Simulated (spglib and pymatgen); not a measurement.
## ErAsPd in Pnma

```cif
data_As4Er4Pd4
_chemical_formula_sum 'Er4 As4 Pd4'
_space_group_name_H-M_alt 'Pnma'
_space_group_IT_number 62
_space_group_name_Hall '-P 2ac 2n'
_cell_length_a 6.99846
_cell_length_b 4.07650
_cell_length_c 7.88229
_cell_angle_alpha 90.000
_cell_angle_beta 90.000
_cell_angle_gamma 90.000
loop_
_atom_site_label
_atom_site_type_symbol
_atom_site_symmetry_multiplicity
_atom_site_Wyckoff_symbol
_atom_site_fract_x
_atom_site_fract_y
_atom_site_fract_z
_atom_site_occupancy
Er1 Er 4 c 0.03300 0.25000 0.30800 1
As1 As 4 c 0.24514 0.25000 0.62070 1
Pd1 Pd 4 c 0.14291 0.25000 0.93674 1
```

### Question
Decompose the zone-centre vibrations into irreducible representations and say which are IR or Raman active.

### Answer
Point group mmm, 12 atoms in the primitive cell, 36 modes. Γ = 6Ag + 3B1g + 6B2g + 3B3g + 3Au + 6B1u + 3B2u + 6B3u. Acoustic: B1u + B2u + B3u. IR active: 5B1u + 2B2u + 5B3u. Raman active: 6Ag + 3B1g + 6B2g + 3B3g. Silent: 3Au. (Labels as in phonopy's character tables, standard setting.)

Structure: Materials Project mp-13271, relaxed with DFT. Analysis: spglib and pymatgen, 0.01 Å.
